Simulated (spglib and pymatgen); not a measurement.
Space group Im-3 (No. 204); a = b = c = 7.432 Å, α = β = γ = 90.00°

```csv
atom,site,symmetry,x,y,z
Ce,2a,m-3.,0.0000,0.0000,0.0000
Mn,8c,.-3.,0.2500,0.2500,0.2500
Cu,6b,mmm..,0.0000,0.0000,0.5000
O,24g,m..,0.0000,0.1746,0.2976
```

### Question
State what symmetry allows for the dielectric, piezoelectric and elastic tensors.

### Answer
Point group: m-3
Centre of inversion: yes
Chiral (Sohncke) group: no
Spontaneous polarisation: forbidden
Dielectric tensor: 1 independent; non-zero ε11, ε22, ε33
Piezoelectric tensor: all zero
Elastic tensor: 3 independent; non-zero C11, C12, C13, C22, C23, C33, C44, C55, C66

(Cartesian frame: a along x, b in the xy plane; Voigt indices.)

Coordinates from mp-1106150 of the Materials Project (computed, not measured). Worked out with spglib and pymatgen to 0.01 Å.
